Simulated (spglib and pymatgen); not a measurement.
Total pair distribution g(r) of the ideal crystal, all pairs weighted alike, broadened by a Gaussian of σ = 0.08 Å:

```
r (Å) | g(r)
      2.3 |  0.00
      2.4 |  0.01
      2.5 | # 0.37
      2.6 | ######### 2.37
      2.7 | ############### 3.79
      2.8 | ###### 1.55
      2.9 | # 0.16
      3.0 |  0.00
      3.1 |  0.00
      3.2 |  0.00
      3.3 |  0.00
      3.4 |  0.00
      3.5 |  0.01
      3.6 | ## 0.48
      3.7 | ############### 3.85
      3.8 | ############################## 7.71
      3.9 | ############### 3.90
      4.0 | ## 0.49
      4.1 |  0.01
      4.2 |  0.00
      4.3 |  0.00
      4.4 |  0.01
      4.5 | # 0.27
      4.6 | ###### 1.42
      4.7 | ###### 1.57
      4.8 | # 0.36
      4.9 |  0.02
      5.0 |  0.00
      5.1 |  0.01
      5.2 | # 0.26
      5.3 | ###### 1.59
      5.4 | ######### 2.36
      5.5 | ### 0.84
      5.6 |  0.07
      5.7 |  0.00
      5.8 |  0.10
      5.9 | ##### 1.23
      6.0 | ############ 3.20
```

Task: Pick the candidate that matches the pair distribution.
(A) Cs2AgSbCl6, Fm-3m (No. 225), a = b = c = 10.8516 Å, α = β = γ = 90.00°
(B) Rb2InAgCl6, Fm-3m (No. 225), a = b = c = 10.5657 Å, α = β = γ = 90.00°
(C) Rb2AgSbCl6, Fm-3m (No. 225), a = b = c = 10.7598 Å, α = β = γ = 90.00°

Result: C, Rb2AgSbCl6, Fm-3m (No. 225), a = b = c = 10.7598 Å, α = β = γ = 90.00°

Other candidates: Rb2InAgCl6, DFT-relaxed, Materials Project mp-1111634; Cs2AgSbCl6, DFT-relaxed, Materials Project mp-1112940.

Coordinates from mp-1110803 of the Materials Project (computed, not measured). By spglib and pymatgen, symprec 0.01 Å.
